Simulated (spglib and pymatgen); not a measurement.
A powder of LaSi2Rh3 is hexagonal.

Simulated powder pattern, Cu Kα, λ = 1.54184 Å (kinematic, ideal powder, no thermal factors, no anomalous dispersion; the 18 strongest lines at most, above 1 %, up to 2θ = 90°):

```json
[
 {"2θ (°)": "24.42", "I/Imax (%)": "9.1"},
 {"2θ (°)": "30.64", "I/Imax (%)": "82"},
 {"2θ (°)": "31.85", "I/Imax (%)": "5.9"},
 {"2θ (°)": "36.94", "I/Imax (%)": "100"},
 {"2θ (°)": "40.53", "I/Imax (%)": "75"},
 {"2θ (°)": "44.78", "I/Imax (%)": "29"},
 {"2θ (°)": "50.04", "I/Imax (%)": "20"},
 {"2θ (°)": "55.99", "I/Imax (%)": "29"},
 {"2θ (°)": "62.68", "I/Imax (%)": "20"},
 {"2θ (°)": "63.80", "I/Imax (%)": "38"},
 {"2θ (°)": "66.55", "I/Imax (%)": "24"},
 {"2θ (°)": "72.04", "I/Imax (%)": "2.2"},
 {"2θ (°)": "75.03", "I/Imax (%)": "12"},
 {"2θ (°)": "78.63", "I/Imax (%)": "10"},
 {"2θ (°)": "81.68", "I/Imax (%)": "4.9"},
 {"2θ (°)": "83.82", "I/Imax (%)": "4.2"},
 {"2θ (°)": "87.45", "I/Imax (%)": "8.3"},
 {"2θ (°)": "87.70", "I/Imax (%)": "24"}
]
```

Q: Index the lines and give the lattice centring and cell parameters.

A: Centring P, a = 5.620 Å, b = 5.620 Å, c = 3.645 Å, α = 90.00°, β = 90.00°, γ = 120.00°. Lines: 24.42° (0001), 30.64° (1 0 -1 1), 31.85° (1 1 -2 0), 36.94° (2 0 -2 0), 40.53° (1 1 -2 1), 44.78° (2 0 -2 1), 50.04° (0002), 55.99° (2 1 -3 1), 62.68° (3 0 -3 1), 63.80° (2 0 -2 2), 66.55° (2 2 -4 0), 72.04° (2 2 -4 1), 75.03° (3 1 -4 1), 78.63° (4 0 -4 0), 81.68° (1 0 -1 3), 83.82° (4 0 -4 1), 87.45° (1 1 -2 3), 87.70° (2 2 -4 2). The structure behind the pattern has space group P6/mmm (No. 191); the lines alone need not fix it.

Coordinates from mp-29726 of the Materials Project (computed, not measured). Worked out with spglib and pymatgen to 0.01 Å.
